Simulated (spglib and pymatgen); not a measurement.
Film: Pr(MnAl2)4, I4/mmm (No. 139), a = b = 8.9270 Å, c = 5.2129 Å, α = β = γ = 90.00°.

Substrate: InP, F-43m (No. 216), a = b = c = 5.9039 Å, α = β = γ = 90.00°; face (111).

Q: How well do low-index faces of Pr(MnAl2)4 match InP (111)? Give a small common cell within about 3 % in length and 1 % in angle.

A: Several could match; the one computed here: lattice matching after Zur and McGill, cells up to 250 Å², about 3 % in length and 1 % in angle, strain as put on the film; geometry alone, chemistry at the interface ignored.

| film face | film meshes | substrate meshes | area (Å²) | side 1 (Å) | side 2 (Å) | angle (°) | strain 1 (%) | strain 2 (%) |
|---|---|---|---|---|---|---|---|---|
| (001) | none | – | – | – | – | – | – | – |
| (100) | none | – | – | – | – | – | – | – |
| (110) | 7 | 15 | 226.4 | 12.52 | 19.13 | 70.9 | -0.8 | -0.9 |
| (101) | none | – | – | – | – | – | – | – |

InP: Coordinates from mp-20351 of the Materials Project (computed, not measured).

Structure: Materials Project mp-1104994, relaxed with DFT. (spglib and pymatgen; tolerance 0.01 Å.)
